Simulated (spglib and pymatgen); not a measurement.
An unreduced description of a crystal follows.

```yaml
crystal:
  lattice:
    - [-1.33583, -6.93043, -2.25833]
    - [6.33351, 0.03286, -3.84719]
    - [5.05007, -5.30397, 1.13140]
  atoms:
    - { symbol: Ag, position: [0.87124, 0.04007, 0.96487] }
    - { symbol: Cl, position: [0.60984, 0.77867, 0.96487] }
    - { symbol: Cl, position: [0.13264, 0.30147, 0.44207] }
    - { symbol: Cl, position: [0.13264, 0.30147, 0.96487] }
    - { symbol: Cl, position: [0.60984, 0.30147, 0.96487] }
    - { symbol: Cl, position: [0.13264, 0.77867, 0.96487] }
    - { symbol: Cl, position: [0.60984, 0.77867, 0.48767] }
    - { symbol: Rb, position: [0.12124, 0.79007, 0.46487] }
    - { symbol: Rb, position: [0.62124, 0.29007, 0.46487] }
    - { symbol: Sc, position: [0.37124, 0.54007, 0.96487] }
```

**Question.** Find the space group, the conventional cell and the occupied Wyckoff positions.

**Answer.** Cubic, point group m-3m, Pearson symbol cF40; the primitive cell holds 10 atoms. Sites, in one of the equivalent choices of origin:

Space group Fm-3m (No. 225); a = b = c = 10.480 Å, α = β = γ = 90.00°

```tsv
atom	site	symmetry	x	y	z
Rb	8c	-43m	0.2500	0.2500	0.2500
Sc	4a	m-3m	0.0000	0.0000	0.0000
Ag	4b	m-3m	0.5000	0.5000	0.5000
Cl	24e	4m.m	0.0000	0.0000	0.2386
```

Coordinates from mp-1110795 of the Materials Project (computed, not measured). Analysis: spglib and pymatgen, 0.01 Å.
